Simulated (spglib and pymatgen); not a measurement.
Sm₄S₃N₂ in C2/m

```cif
data_N4S6Sm8
_chemical_formula_sum 'Sm8 S6 N4'
_space_group_name_H-M_alt 'C2/m'
_space_group_IT_number 12
_space_group_name_Hall '-C 2y'
_cell_length_a 13.25217
_cell_length_b 3.92838
_cell_length_c 10.15242
_cell_angle_alpha 90.000
_cell_angle_beta 128.881
_cell_angle_gamma 90.000
loop_
_atom_site_label
_atom_site_type_symbol
_atom_site_symmetry_multiplicity
_atom_site_Wyckoff_symbol
_atom_site_fract_x
_atom_site_fract_y
_atom_site_fract_z
_atom_site_occupancy
Sm1 Sm 4 i 0.24413 0.00000 0.35309 1
Sm2 Sm 4 i 0.43683 0.00000 0.14415 1
S1 S 2 a 0.00000 0.00000 0.00000 1
S2 S 4 i 0.16969 0.00000 0.78103 1
N1 N 4 i 0.35425 0.00000 0.63968 1
```

Problem. Decompose the zone-centre vibrations into irreducible representations and say which are IR or Raman active.

Solution. Point group 2/m, 9 atoms in the primitive cell, 27 modes. Γ = 8Ag + 4Bg + 5Au + 10Bu. Acoustic: Au + 2Bu. IR active: 4Au + 8Bu. Raman active: 8Ag + 4Bg. Silent: none. (Labels as in phonopy's character tables, standard setting.)

The structure is the DFT-relaxed one (GGA, GGA+U or r2SCAN) of Materials Project entry mp-3062. Worked out with spglib and pymatgen to 0.01 Å.
